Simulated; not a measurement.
**Si (diamond structure), cut as (110) film, 2 layers, monofluoride, F-ended**

Cell contents Si4F4 (8 atoms). Vacuum separates the object from its periodic images.

All values below come from PBE (plane waves to 420 eV, PAW).

k-points: Γ-centred 5×7×1 mesh; occupations: Fermi-Dirac, 0.020 eV; spin polarisation not allowed. Scalar-relativistic, no spin-orbit coupling.

 The relaxation kept the symmetry of its start, so a lower minimum of less symmetry isn't excluded. The in-plane lattice is held at the bulk value.

```json
{
 "electronic_character": "not metallic",
 "Kohn-Sham band gap": "0.66 eV",
 "character of the gap on the mesh and a band path of the cell's zone": "direct",
 "k-point of the valence-band top (reciprocal lattice units)": "(0.000, 0.000, 0.000)",
 "k-point of the conduction-band bottom (reciprocal lattice units)": "(0.000, 0.000, 0.000)",
 "depth_of_the_highest_filled_level_under_the_vacuum_level": "6.35 eV",
 "depth_of_the_lowest_empty_level_under_the_vacuum_level": "5.69 eV",
 "electron_mass_at_the_zone_centre": "0.67 mₑ along the first reciprocal vector, 0.94 mₑ along the second reciprocal vector",
 "hole_mass_of_the_top_band_at_the_zone_centre": "1.2 mₑ along the first reciprocal vector, 0.15 mₑ along the second reciprocal vector",
 "excess energy per atom over the reference cells F2 and Si4 (static energies, no zero-point motion)": "-1.697 eV/atom",
 "excess_energy_per_area_of_one_face": "-5.14 J/m²",
 "change_of_bonding_against_the_cut": "none",
 "number of neighbours within 2.831 Å (ending not counted)": "3 for 4 atoms",
 "mean Si-Si distance (least to greatest)": "2.371 Å (2.359 to 2.395)",
 "cost_of_relaxation_and_final_run": "roughly 0.01 core-hours"
}
```
